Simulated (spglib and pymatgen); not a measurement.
Pr$_{2}$CuO$_{4}$ structure problem

Space group I4/mmm (No. 139); a = 3.9684 Å, b = 3.9684 Å, c = 12.3967 Å, α = 90.00°, β = 90.00°, γ = 90.00°

| atom | site | symmetry | x | y | z |
|---|---|---|---|---|---|
| Pr | 4e | 4mm | 0.0000 | 0.0000 | 0.3513 |
| Cu | 2a | 4/mmm | 0.0000 | 0.0000 | 0.0000 |
| O | 4d | -4m2 | 0.0000 | 0.5000 | 0.2500 |
| O | 4c | mmm. | 0.0000 | 0.5000 | 0.0000 |

**Question.** List the strongest reflections for Cu Kα radiation (λ = 1.54184 Å).

**Answer.** Simulated powder pattern, Cu Kα, λ = 1.54184 Å (kinematic, ideal powder, no thermal factors, no anomalous dispersion; the 30 strongest lines at most, above 1 %, up to 2θ = 90°):

| 2θ (°) | d (Å) | I/Imax (%) | hkl |
|---|---|---|---|
| 23.54 | 3.780 | 17 | (101) |
| 28.81 | 3.099 | 2.3 | (004) |
| 31.25 | 2.862 | 100 | (103) |
| 31.89 | 2.806 | 34 | (110) |
| 43.02 | 2.103 | 2.4 | (105) |
| 43.51 | 2.080 | 18 | (114) |
| 43.82 | 2.066 | 7.3 | (006) |
| 45.73 | 1.984 | 26 | (200) |
| 52.06 | 1.757 | 4.1 | (211) |
| 54.95 | 1.671 | 2.1 | (204) |
| 55.21 | 1.664 | 14 | (116) |
| 56.43 | 1.631 | 36 | (213) |
| 56.94 | 1.617 | 6.7 | (107) |
| 59.67 | 1.550 | 1.7 | (008) |
| 64.58 | 1.443 | 1.3 | (215) |
| 65.19 | 1.431 | 8.6 | (206) |
| 66.66 | 1.403 | 7.8 | (220) |
| 69.27 | 1.357 | 1.3 | (118) |
| 72.66 | 1.301 | 3.5 | (109) |
| 74.19 | 1.278 | 1.1 | (224) |
| 75.46 | 1.260 | 7.6 | (303) |
| 75.80 | 1.255 | 6.1 | (310) |
| 75.90 | 1.254 | 5.9 | (217) |
| 78.28 | 1.221 | 2.9 | (208) |
| 83.02 | 1.163 | 5.0 | (314) |
| 83.24 | 1.161 | 4.4 | (226) |
| 85.66 | 1.134 | 2.4 | (1 1 10) |
| 89.37 | 1.096 | 1.0 | (321) |

Structure: Materials Project mp-4181, relaxed with DFT. (spglib and pymatgen; tolerance 0.01 Å.)
